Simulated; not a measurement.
# Se on Ni(111): change of the work function, part 2 of 4

Aim: the work function of Ni(111) at several coverages of Se (fcc site), and the dipole that each adsorbate carries.

Plane-wave DFT, PBE, built-in PAW.

So far, work function, upper face (eV): step 2 (the clean slab) 5.07.

**3. Adsorbate added, k-mesh 4×4×1, coverage 0.111 ML**

System of this step: Se/Ni(111). The cell holds 37 atoms: 36 Ni and 1 Se. Cell: a = 7.467 Å, b = 7.467 Å, c = 26.125 Å, α = 90.0°, β = 90.0°, γ = 60.0°. Vacuum lies along c.

The clean slab as it ended is repeated in the plane and the adsorbate is set on one face; the cell's size fixes the coverage, and the k-mesh shrinks with it to keep the sampling density about even. Adsorbate and upper layers relax, since the dipole depends on the height.

input.yaml reads:

```yaml
crystal:
  lattice:
    - [7.4670476093, 0.0, 0.0]
    - [3.7335238046, 6.4666529209, 0.0]
    - [0.0, 0.0, 26.1247875856]
  atoms:
    - { symbol: Ni, position: [0.0, 0.0, 0.3445004087], spin: 0.7 }
    - { symbol: Ni, position: [0.1111111111, 0.1111111111, 0.4222913932], spin: 0.72 }
    - { symbol: Ni, position: [0.2222222222, 0.2222222222, 0.4998236728], spin: 0.72 }
    - { symbol: Ni, position: [0.0, 0.0, 0.5765775555], spin: 0.7 }
    - { symbol: Ni, position: [0.0, 0.3333333333, 0.3445004087], spin: 0.7 }
    - { symbol: Ni, position: [0.1111111111, 0.4444444444, 0.4222913932], spin: 0.72 }
    - { symbol: Ni, position: [0.2222222222, 0.5555555556, 0.4998236728], spin: 0.72 }
    - { symbol: Ni, position: [0.0, 0.3333333333, 0.5765775555], spin: 0.7 }
    - { symbol: Ni, position: [0.0, 0.6666666667, 0.3445004087], spin: 0.7 }
    - { symbol: Ni, position: [0.1111111111, 0.7777777778, 0.4222913932], spin: 0.72 }
    - { symbol: Ni, position: [0.2222222222, 0.8888888889, 0.4998236728], spin: 0.72 }
    - { symbol: Ni, position: [0.0, 0.6666666667, 0.5765775555], spin: 0.7 }
    - { symbol: Ni, position: [0.3333333333, 0.0, 0.3445004087], spin: 0.7 }
    - { symbol: Ni, position: [0.4444444444, 0.1111111111, 0.4222913932], spin: 0.72 }
    - { symbol: Ni, position: [0.5555555556, 0.2222222222, 0.4998236728], spin: 0.72 }
    - { symbol: Ni, position: [0.3333333333, 0.0, 0.5765775555], spin: 0.7 }
    - { symbol: Ni, position: [0.3333333333, 0.3333333333, 0.3445004087], spin: 0.7 }
    - { symbol: Ni, position: [0.4444444444, 0.4444444444, 0.4222913932], spin: 0.72 }
    - { symbol: Ni, position: [0.5555555556, 0.5555555556, 0.4998236728], spin: 0.72 }
    - { symbol: Ni, position: [0.3333333333, 0.3333333333, 0.5765775555], spin: 0.7 }
    - { symbol: Ni, position: [0.3333333333, 0.6666666667, 0.3445004087], spin: 0.7 }
    - { symbol: Ni, position: [0.4444444444, 0.7777777778, 0.4222913932], spin: 0.72 }
    - { symbol: Ni, position: [0.5555555556, 0.8888888889, 0.4998236728], spin: 0.72 }
    - { symbol: Ni, position: [0.3333333333, 0.6666666667, 0.5765775555], spin: 0.7 }
    - { symbol: Ni, position: [0.6666666667, 0.0, 0.3445004087], spin: 0.7 }
    - { symbol: Ni, position: [0.7777777778, 0.1111111111, 0.4222913932], spin: 0.72 }
    - { symbol: Ni, position: [0.8888888889, 0.2222222222, 0.4998236728], spin: 0.72 }
    - { symbol: Ni, position: [0.6666666667, 0.0, 0.5765775555], spin: 0.7 }
    - { symbol: Ni, position: [0.6666666667, 0.3333333333, 0.3445004087], spin: 0.7 }
    - { symbol: Ni, position: [0.7777777778, 0.4444444444, 0.4222913932], spin: 0.72 }
    - { symbol: Ni, position: [0.8888888889, 0.5555555556, 0.4998236728], spin: 0.72 }
    - { symbol: Ni, position: [0.6666666667, 0.3333333333, 0.5765775555], spin: 0.7 }
    - { symbol: Ni, position: [0.6666666667, 0.6666666667, 0.3445004087], spin: 0.7 }
    - { symbol: Ni, position: [0.7777777778, 0.7777777778, 0.4222913932], spin: 0.72 }
    - { symbol: Ni, position: [0.8888888889, 0.8888888889, 0.4998236728], spin: 0.72 }
    - { symbol: Ni, position: [0.6666666667, 0.6666666667, 0.5765775555], spin: 0.7 }
    - { symbol: Se, position: [0.1111111111, 0.1111111111, 0.6554995913] }
magnetization:
  spin_polarized: true
kpoints:
  mp_grid: { grid: [4, 4, 1] }
hamiltonian:
  xc: pbe
scf:
  occupations: { method: fermi_dirac, width: 0.1 }
  convergence: { dr2_threshold: 1.0e-08 }
efield:
  axis: 3
  dipole_correction: true
  ramp_position: 0.97
  ramp_width: 0.06
relax:
  f_tol: 0.02
  max_steps: 60
  constraints:
    - { sites: [0, 1, 4, 5, 8, 9, 12, 13, 16, 17, 20, 21, 24, 25, 28, 29, 32, 33] }
output:
  write_potential: true
  write_density: true
  volumetric_format: npy
```

Run with:

```bash
$ dft run input.yaml --threads 4 --pin off --max-ram 16384MiB --backend cpu --events-out ev --progress --plain --runs-dir out
```

Numbers of over 12 decimals in the logs are rounded to 6 here.

What it wrote:

```text
[...]
Crystal: 37 atoms, lattice volume = 1261.483 Å³
Basis set: ecut = 420 eV, 24675 PW (Γ), exchange–correlation on 100×100×360 points (8 copies of the dense FFT grid, shifted against one another)
Bands: 414, of which v1, the nominal top of the filled ones, is band 332 counted from 1 (331 counted from 0)
Symmetry: 6 space group operations
k-points: 4 of 16 (time reversal used)
[...]
Starting moments: Σ|m| = 25.56 μB on 36 of 37 sites
[...]
SCF iter   1: F=—  HF=-215655.773891 eV  |F-HF|=—  |Δ(HF+E_count)|=         —  Δρ=2.68e-2 (↑1.16e-2 ↓2.68e-2)  dr2=3.60e1  dr2_m=2.11e0  M=26.640 μB ∫|m|=28.061 μB  β_m=1.00  ethr=3.10e-3  p=-0.000 e·Å  D=-2.81e-7 V/Å  ΔV_dip=0.00 eV  dr2_dipole=1.51e0  V_vac-E_F(+/−)=7.19/7.19 eV  ⟨swp⟩=8.4  Hψ=15782  notcnv=0  defer=343
[...]
SCF iter  19: F=-215689.848400 eV  HF=-215689.848400 eV  |F-HF|=2.62e-9  |Δ(HF+E_count)|=   2.10e-9  Δρ=2.88e-7 (↑6.73e-8 ↓2.88e-7)  dr2=1.62e-9  dr2_m=1.75e-10  M=24.001 μB ∫|m|=27.546 μB  ethr=1.00e-12  p=-0.024 e·Å  D=-3.48e-3 V/Å  ΔV_dip=0.09 eV  dr2_dipole=2.11e-12  V_vac-E_F(+/−)=5.17/5.08 eV  ⟨swp⟩=6.1  Hψ=18747  notcnv=0
SCF 1 converged in 19 iterations: F = -215689.848400 eV  dr2 = 1.62e-9
[...]
relax step   1: F+E_penalty+E_count = -215689.84839951 eV  Δ(F+E_penalty+E_count) = +0.000e0 eV  max|allowed force component| = 2.536e0 eV/Å  Δτ_max = 0.0000 Å  (19 SCF iters, accepted)
[...]
SCF iter  14: F=-215690.254237 eV  HF=-215690.254237 eV  |F-HF|=9.69e-9  |Δ(HF+E_count)|=   2.28e-8  Δρ=5.17e-7 (↑2.11e-7 ↓5.17e-7)  dr2=7.78e-9  dr2_m=5.07e-10  M=23.673 μB ∫|m|=27.155 μB  ethr=1.00e-12  p=0.013 e·Å  D=1.83e-3 V/Å  ΔV_dip=-0.05 eV  dr2_dipole=2.50e-12  V_vac-E_F(+/−)=5.03/5.07 eV  ⟨swp⟩=6.1  Hψ=20336  notcnv=0
SCF 2 converged in 14 iterations: F = -215690.254237 eV  dr2 = 7.78e-9
relax step   2: F+E_penalty+E_count = -215690.25423714 eV  Δ(F+E_penalty+E_count) = -4.058e-1 eV  max|allowed force component| = 1.113e0 eV/Å  Δτ_max = 0.1952 Å  (14 SCF iters, accepted)
SCF iter   1: F=—  HF=-215690.345700 eV  |F-HF|=—  |Δ(HF+E_count)|=         —  Δρ=2.00e-3 (↑2.00e-3 ↓1.47e-3)  dr2=9.39e-2  dr2_m=2.23e-2  M=23.425 μB ∫|m|=26.885 μB  β_m=1.00  ethr=1.22e-4  p=0.013 e·Å  D=1.83e-3 V/Å  ΔV_dip=-0.05 eV  dr2_dipole=1.89e-2  V_vac-E_F(+/−)=5.01/5.06 eV  ⟨swp⟩=4.2  Hψ=9287  notcnv=0  defer=392
[...]
SCF iter  15: F=-215690.339674 eV  HF=-215690.339674 eV  |F-HF|=5.88e-9  |Δ(HF+E_count)|=   1.20e-8  Δρ=2.88e-7 (↑1.36e-7 ↓2.88e-7)  dr2=1.49e-9  dr2_m=2.62e-10  M=23.408 μB ∫|m|=26.842 μB  ethr=1.00e-12  p=0.026 e·Å  D=3.75e-3 V/Å  ΔV_dip=-0.10 eV  dr2_dipole=2.22e-12  V_vac-E_F(+/−)=4.97/5.07 eV  ⟨swp⟩=6.1  Hψ=20335  notcnv=0
SCF 3 converged in 15 iterations: F = -215690.339674 eV  dr2 = 1.49e-9
relax step   3: F+E_penalty+E_count = -215690.33967444 eV  Δ(F+E_penalty+E_count) = -8.544e-2 eV  max|allowed force component| = 3.410e-1 eV/Å  Δτ_max = 0.1185 Å  (15 SCF iters, accepted)
[...]
relax step   4: F+E_penalty+E_count = -215690.34970228 eV  Δ(F+E_penalty+E_count) = -1.003e-2 eV  max|allowed force component| = 2.412e-2 eV/Å  Δτ_max = 0.0226 Å  (13 SCF iters, accepted)
SCF iter   1: F=—  HF=-215690.350439 eV  |F-HF|=—  |Δ(HF+E_count)|=         —  Δρ=1.31e-4 (↑9.13e-5 ↓1.31e-4)  dr2=2.23e-4  dr2_m=6.04e-5  M=23.450 μB ∫|m|=26.894 μB  β_m=1.00  ethr=1.08e-6  p=0.021 e·Å  D=2.98e-3 V/Å  ΔV_dip=-0.08 eV  dr2_dipole=2.05e-6  V_vac-E_F(+/−)=4.99/5.07 eV  ⟨swp⟩=2.9  Hψ=5619  notcnv=0  defer=391
[...]
SCF iter  13: F=-215690.350065 eV  HF=-215690.350065 eV  |F-HF|=3.58e-9  |Δ(HF+E_count)|=   1.14e-9  Δρ=3.11e-7 (↑7.28e-8 ↓3.11e-7)  dr2=3.78e-9  dr2_m=1.70e-10  M=23.447 μB ∫|m|=26.891 μB  ethr=1.20e-12  p=0.021 e·Å  D=2.94e-3 V/Å  ΔV_dip=-0.08 eV  dr2_dipole=6.86e-10  V_vac-E_F(+/−)=4.99/5.07 eV  ⟨swp⟩=6.0  Hψ=15426  notcnv=0
SCF 5 converged in 13 iterations: F = -215690.350065 eV  dr2 = 3.78e-9
[...]
relax step   5: F+E_penalty+E_count = -215690.35006461 eV  Δ(F+E_penalty+E_count) = -3.623e-4 eV  max|allowed force component| = 5.762e-3 eV/Å  Δτ_max = 0.0029 Å  (13 SCF iters, accepted)
NSCF: frozen V_eff on 4 k-points
[...]
SCF converged after 13 iterations
Magnetization: 23.4471 μB (343.7235 up, 320.2765 down)
Absolute magnetization: 26.9147 μB (∫|ρ↑−ρ↓|, with the PAW one-centre terms)
[...]
Per-site moments (μB) at R_I (Å): [(0.707073, 1.026719), (0.740789, 1.024306), (0.707163, 1.022833), (0.475576, 0.940339), (0.707073, 1.026719), (0.713393, 1.023552), (0.713116, 1.014305), (0.475576, 0.940339), (0.709899, 1.026719), (0.713393, 1.023552), (0.707163, 1.022833), (0.734893, 1.007960), (0.707073, 1.026719), (0.713393, 1.023552), (0.713116, 1.014305), (0.475576, 0.940339), (0.697952, 1.026719), (0.726505,  [...]
Free energy (F): -215690.350065 eV
[...]
Internal energy: -215688.245225 eV  (E = F + TS)
E sigma→0 (E₀):  -215689.297645 eV
Entropy (-TS):   -2.104839 eV (-56.888 meV/atom)
Fermi energy:    2.469818 eV
Dipole field:    D = 0.002927 V/Å  (p = 0.020408 e·Å, saw-weighted, corrected)
Work function:   Φ+ = 4.9945 eV   Φ− = 5.0710 eV
[...]
--- Forces (eV/Å), atoms counted from 1 ---
  atom   1  Ni     0.00088147     0.00050892     0.13842447
  atom   2  Ni    -0.00000000     0.00000000    -0.12340769
  atom   3  Ni    -0.00138486    -0.00079955     0.00494478
  atom   4  Ni     0.00183212     0.00105778     0.00576203
  atom   5  Ni     0.00000000    -0.00101783     0.13842447
  atom   6  Ni    -0.01531947     0.01094763    -0.11850453
  atom   7  Ni     0.00092624    -0.00053477    -0.00208779
  atom   8  Ni     0.00000000    -0.00211555     0.00576203
  atom   9  Ni     0.01245178    -0.00718904     0.16221816
  atom  10  Ni    -0.01714066     0.00779324    -0.11850453
  atom  11  Ni    -0.00000000     0.00159910     0.00494478
  atom  12  Ni     0.00129909    -0.00075003    -0.00326529
  atom  13  Ni    -0.00088147     0.00050892     0.13842447
  atom  14  Ni     0.00182119    -0.01874087    -0.11850453
  atom  15  Ni    -0.00000000     0.00106953    -0.00208779
  atom  16  Ni    -0.00183212     0.00105778     0.00576203
  atom  17  Ni    -0.00349071    -0.00201536     0.14218818
  atom  18  Ni    -0.00000000     0.00000000    -0.16401383
  atom  19  Ni    -0.00092624    -0.00053477    -0.00208779
  atom  20  Ni    -0.00151061    -0.00087215    -0.00193471
  atom  21  Ni    -0.00000000     0.00403072     0.14218818
  atom  22  Ni     0.01714066     0.00779324    -0.11850453
  atom  23  Ni    -0.00200095     0.00115525    -0.00137900
  atom  24  Ni    -0.00000000     0.00174430    -0.00193471
  atom  25  Ni    -0.00000000     0.01437808     0.16221816
  atom  26  Ni    -0.00182119    -0.01874087    -0.11850453
  atom  27  Ni     0.00138486    -0.00079955     0.00494478
  atom  28  Ni    -0.00000000     0.00150006    -0.00326529
  atom  29  Ni     0.00349071    -0.00201536     0.14218818
  atom  30  Ni     0.01531947     0.01094763    -0.11850453
  atom  31  Ni     0.00000000    -0.00231050    -0.00137900
  atom  32  Ni     0.00151061    -0.00087215    -0.00193471
  atom  33  Ni    -0.01245178    -0.00718904     0.16221816
  atom  34  Ni    -0.00000000     0.00000000    -0.33332558
  atom  35  Ni     0.00200095     0.00115525    -0.00137900
  atom  36  Ni    -0.00129909    -0.00075003    -0.00326529
  atom  37  Se    -0.00000000    -0.00000000    -0.00279660
  max |Σ_I F_I| component: 4.15e-5 eV/Å
--- Band table (eV; the first three rows and the last of 8) ---
  k-point 0 ↑: bands = [... 328 lower, 1.6946, 1.6946, 1.6955, 1.7052, 1.7091, 1.7091, 1.7192, 1.7192, ... 78 higher]
  k-point 1 ↑: bands = [... 328 lower, 1.7794, 1.7910, 1.8129, 1.8265, 1.8350, 1.8406, 1.8454, 1.8523, ... 78 higher]
  k-point 2 ↑: bands = [... 328 lower, 1.8367, 1.8434, 1.8450, 1.8558, 1.8575, 1.9106, 1.9147, 1.9194, ... 78 higher]
  k-point 3 ↓: bands = [... 328 lower, 2.6418, 2.6585, 2.6718, 2.6873, 2.6920, 2.7126, 2.7275, 2.7445, ... 78 higher]
--- Relaxed structure (5 steps of the walk, 5 accepted, 0 SCFs on fresh bases) ---
  F+E_penalty+E_count = -215690.35006461 eV   max|allowed force component| = 5.762e-3 eV/Å
  atoms:
    - { symbol: Ni, position: [1.1111113280699718e-11, 1.111111328069972e-11, 0.344500] }
    - { symbol: Ni, position: [0.111111, 0.111111, 0.4222913932] }
    - { symbol: Ni, position: [0.221802, 0.221802, 0.499955] }
    - { symbol: Ni, position: [-0.00413872, -0.00413872, 0.578399] }
    - { symbol: Ni, position: [1.1111084274872951e-11, 0.333333, 0.344500] }
    - { symbol: Ni, position: [0.111111, 0.444444, 0.4222913932] }
    - { symbol: Ni, position: [0.222305, 0.555514, 0.499820] }
    - { symbol: Ni, position: [-0.00413872, 0.341611, 0.578399] }
    - { symbol: Ni, position: [-2.2222224060897133e-11, 0.666667, 0.344500] }
    - { symbol: Ni, position: [0.111111, 0.777778, 0.4222913932] }
    - { symbol: Ni, position: [0.221802, 0.889730, 0.499955] }
    - { symbol: Ni, position: [-0.000887774, 0.667111, 0.576022] }
    - { symbol: Ni, position: [0.333333, 1.111111328069972e-11, 0.344500] }
    - { symbol: Ni, position: [0.444444, 0.111111, 0.4222913932] }
    - { symbol: Ni, position: [0.555514, 0.222305, 0.499820] }
    - { symbol: Ni, position: [0.341611, -0.00413872, 0.578399] }
    - { symbol: Ni, position: [0.333333, 0.333333, 0.344500] }
    - { symbol: Ni, position: [0.444444, 0.444444, 0.4222913932] }
    - { symbol: Ni, position: [0.555514, 0.555514, 0.499820] }
    - { symbol: Ni, position: [0.334820, 0.334820, 0.576724] }
    - { symbol: Ni, position: [0.333333, 0.666667, 0.344500] }
    - { symbol: Ni, position: [0.444444, 0.777778, 0.4222913932] }
    - { symbol: Ni, position: [0.555126, 0.889103, 0.499760] }
    - { symbol: Ni, position: [0.334820, 0.663694, 0.576724] }
    - { symbol: Ni, position: [0.666667, -2.22222043069289e-11, 0.344500] }
    - { symbol: Ni, position: [0.777778, 0.111111, 0.4222913932] }
    - { symbol: Ni, position: [0.889730, 0.221802, 0.499955] }
    - { symbol: Ni, position: [0.667111, -0.000887774, 0.576022] }
    - { symbol: Ni, position: [0.666667, 0.333333, 0.344500] }
    - { symbol: Ni, position: [0.777778, 0.444444, 0.4222913932] }
    - { symbol: Ni, position: [0.889103, 0.555126, 0.499760] }
    - { symbol: Ni, position: [0.663694, 0.334820, 0.576724] }
    - { symbol: Ni, position: [0.666667, 0.666667, 0.344500] }
    - { symbol: Ni, position: [0.777778, 0.777778, 0.4222913932] }
    - { symbol: Ni, position: [0.889103, 0.889103, 0.499760] }
    - { symbol: Ni, position: [0.667111, 0.667111, 0.576022] }
    - { symbol: Se, position: [0.111111, 0.111111, 0.644420] }
```

It took 22 min on 4 threads of Arm Neoverse V2, shared host; peak memory 10 GiB.

The steps of the relaxation:

| step | energy less that of the first step (eV) | largest force component (eV/Å) |
| --- | --- | --- |
| 1 | 0.0000 | 2.5359 |
| 2 | -0.4058 | 1.1132 |
| 3 | -0.4913 | 0.3410 |
| 4 | -0.5013 | 0.0241 |
| 5 | -0.5017 | 0.0058 |

Forces are held to the 6 operations that the run works with; a distortion that breaks them can't arise in this run.

The atoms that moved most (Å):

| atom | dx | dy | dz | length |
| --- | --- | --- | --- | --- |
| Se37 | 0.000 | 0.000 | -0.289 | 0.289 |
| Ni4 | -0.046 | -0.027 | 0.048 | 0.072 |
| Ni8 | 0.000 | 0.054 | 0.048 | 0.072 |
| Ni16 | 0.046 | -0.027 | 0.048 | 0.072 |
| Ni24 | 0.000 | -0.019 | 0.004 | 0.020 |
| Ni32 | -0.017 | 0.010 | 0.004 | 0.020 |
| Ni20 | 0.017 | 0.010 | 0.004 | 0.020 |
| Ni28 | 0.000 | -0.006 | -0.015 | 0.016 |

The relaxed structure:

```xyz
37
Lattice="7.4670 0.0000 0.0000 3.7335 6.4667 0.0000 0.0000 0.0000 26.1248" Properties=species:S:1:pos:R:3
Ni    0.0000    0.0000    9.0000
Ni    1.2445    0.7185   11.0323
Ni    2.4843    1.4343   13.0612
Ni   -0.0464   -0.0268   15.1106
Ni    1.2445    2.1556    9.0000
Ni    2.4890    2.8741   11.0323
Ni    3.7340    3.5923   13.0577
Ni    1.2445    2.2091   15.1106
Ni    2.4890    4.3111    9.0000
Ni    3.7335    5.0296   11.0323
Ni    4.9780    5.7536   13.0612
Ni    2.4840    4.3140   15.0484
Ni    2.4890    0.0000    9.0000
Ni    3.7335    0.7185   11.0323
Ni    4.9780    1.4376   13.0577
Ni    2.5354   -0.0268   15.1106
Ni    3.7335    2.1556    9.0000
Ni    4.9780    2.8741   11.0323
Ni    6.2221    3.5923   13.0577
Ni    3.7502    2.1652   15.0668
Ni    4.9780    4.3111    9.0000
Ni    6.2225    5.0296   11.0323
Ni    7.4646    5.7495   13.0561
Ni    4.9780    4.2919   15.0668
Ni    4.9780    0.0000    9.0000
Ni    6.2225    0.7185   11.0323
Ni    7.4718    1.4343   13.0612
Ni    4.9780   -0.0057   15.0484
Ni    6.2225    2.1556    9.0000
Ni    7.4670    2.8741   11.0323
Ni    8.7116    3.5898   13.0561
Ni    6.2059    2.1652   15.0668
Ni    7.4670    4.3111    9.0000
Ni    8.7116    5.0296   11.0323
Ni    9.9585    5.7495   13.0561
Ni    7.4720    4.3140   15.0484
Se    1.2445    0.7185   16.8353
```

This step gave:

* energy at zero smearing: -215689.2976 eV
* total moment: 23.45 μB
* work function, upper face: 4.995 eV
* work function, lower face: 5.071 eV
* dipole along the normal: 0.02041 e·Å
* step between the vacuum levels: -0.07647 eV

Running mean over 2.032 Å of the planar mean; the ramp of the sawtooth is left out. Electron's electrostatic potential energy less the Fermi level against z:

z (Å), electron's electrostatic potential energy less the Fermi level (eV) and a bar from the least value:
```
      3.5        5.1 ##############################
      4.0        5.1 ##############################
      4.5        5.1 ##############################
      5.0        5.1 ##############################
      5.5        5.1 ##############################
      6.0        5.0 ##############################
      6.5        4.9 ##############################
      7.0        4.4 #############################
      7.5        2.2 #########################
      8.0       -3.2 ##############
      8.5       -8.4 ####
      9.0      -10.1 #
      9.5      -10.3 
     10.0      -10.3 
     10.5      -10.4 
     11.0      -10.4 
     11.5      -10.4 
     12.0      -10.5 
     12.5      -10.4 
     13.0      -10.4 
     13.5      -10.5 
     14.0      -10.5 
     14.5      -10.4 
     15.0      -10.3 
     15.5       -9.3 ##
     16.0       -5.0 ###########
     16.5        0.4 #####################
     17.0        2.9 ##########################
     17.5        3.7 ###########################
     18.0        4.3 #############################
     18.5        4.7 #############################
     19.0        4.9 ##############################
     19.5        5.0 ##############################
     20.0        5.0 ##############################
     20.5        5.0 ##############################
     21.0        5.0 ##############################
     21.5        5.0 ##############################
     22.0        5.0 ##############################
     22.5        5.0 ##############################
     23.0        5.0 ##############################
```

Site moment by element, in μB:

| element | atoms | mean | spread (r.m.s.) | least | largest |
| --- | --- | --- | --- | --- | --- |
| Ni | 36 | 0.689 | 0.067 | 0.476 | 0.741 |
| Se | 1 | 0.046 | 0.000 | 0.046 | 0.046 |

The atoms farthest from the mean of their element:

| atom | x, y, z (Å) | site moment (μB) |
| --- | --- | --- |
| Ni16 | 2.54, -0.03, 15.11 | 0.476 |
| Ni4 | -0.05, -0.03, 15.11 | 0.476 |
| Ni8 | 1.24, 2.21, 15.11 | 0.476 |
| Ni2 | 1.24, 0.72, 11.03 | 0.741 |
| Ni36 | 7.47, 4.31, 15.05 | 0.735 |
| Ni12 | 2.48, 4.31, 15.05 | 0.735 |
| Ni28 | 4.98, -0.01, 15.05 | 0.735 |
| Ni18 | 4.98, 2.87, 11.03 | 0.727 |

The relaxation took 5 steps and lowered the energy by 0.50 eV; the largest force on the free atoms ends at 0.0058 eV/Å.

The covered face has 4.99 eV, -0.08 eV against the clean one; the bare back face has moved by -0.01 eV, a measure of how thin the slab is.

(Part 2 of 4 ends here.)

[Logs are printed without paths, hosts, clocks, repeated set-up lines and the standing remarks that a program may print on its own settings, such as how far it seeks lower states.]

[Hosts, paths, dates, database ids (printed as entryN), source tags and the programs' standing remarks are cut or masked in the printed files.]

[Maps of the electrostatic potential energy from the program leave out the sawtooth potential of an applied field or a dipole correction, so their vacuum need not be flat; planar profiles and work functions include it.]
